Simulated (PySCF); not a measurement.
Gas-phase reaction: 3 In(CH3)3 = 3 InH + CH4 + 4 C2H5

Computed with PySCF and rigid-rotor harmonic-oscillator thermochemistry at 1 bar. S°(298 K) at PBE0/def2-TZVP differs from the NASA 1993 table for C2H5 (+9 J/mol/K); whether the harmonic model or the table's entry is off was not settled. † marks an energy on the PBE0/def2-TZVP geometry and frequencies; other levels use their own. MP2 and CCSD(T) freeze the core. Open shells (unrestricted): C2H5 (multiplicity 2); the rest are closed-shell singlets. B3LYP is the form with VWN-RPA correlation. In: scalar-relativistic def2 core potential, no spin-orbit coupling. Methyl groups turn as free rotors in In(CH3)3. InH: computed as isolated molecules; such fragments, hydroxides, amides, oligomers or adducts are transient or little studied in the gas. MP2 isn't extrapolated to the basis-set limit; its ΔH°(298 K) is 779.7 kJ in def2-SVP and 885.3 kJ in def2-TZVPP. CCSD(T) isn't extrapolated to the basis-set limit. The harmonic model lacks anharmonicity and excited electronic states, which grow with temperature; levels with a mode under 35 cm⁻¹ are left out. Internal rotation in C2H5 is treated as a harmonic vibration of one conformer, which makes the entropy rough. Soft modes under 120 cm⁻¹ make the harmonic entropy rough for In(CH3)3.

ΔH° and ΔS° at 298 K: B3LYP/def2-TZVP† 623 kJ, 722 J/K; CCSD(T)/def2-SVP† 672 kJ, 722 J/K; HF/def2-TZVP† 379 kJ, 722 J/K; MP2/def2-TZVPP† 885 kJ, 722 J/K; PBE/def2-SVP 679 kJ, 715 J/K.

With the heat capacities included, give log10 K (1 bar) at 600, 1000, 1400, 1600, 2000 K from B3LYP/def2-TZVP†, CCSD(T)/def2-SVP†, HF/def2-TZVP†, MP2/def2-TZVPP†, PBE/def2-SVP.


| T (K) | B3LYP/def2-TZVP† | CCSD(T)/def2-SVP† | HF/def2-TZVP† | MP2/def2-TZVPP† | PBE/def2-SVP |
|---|---|---|---|---|---|
| 600 | -16.6 | -20.9 | 4.6 | -39.5 | -21.9 |
| 1000 | 4.8 | 2.2 | 17.5 | -8.9 | 1.5 |
| 1400 | 13.8 | 12.0 | 22.9 | 4.1 | 11.4 |
| 1600 | 16.6 | 15.0 | 24.6 | 8.1 | 14.4 |
| 2000 | 20.5 | 19.2 | 26.9 | 13.7 | 18.6 |
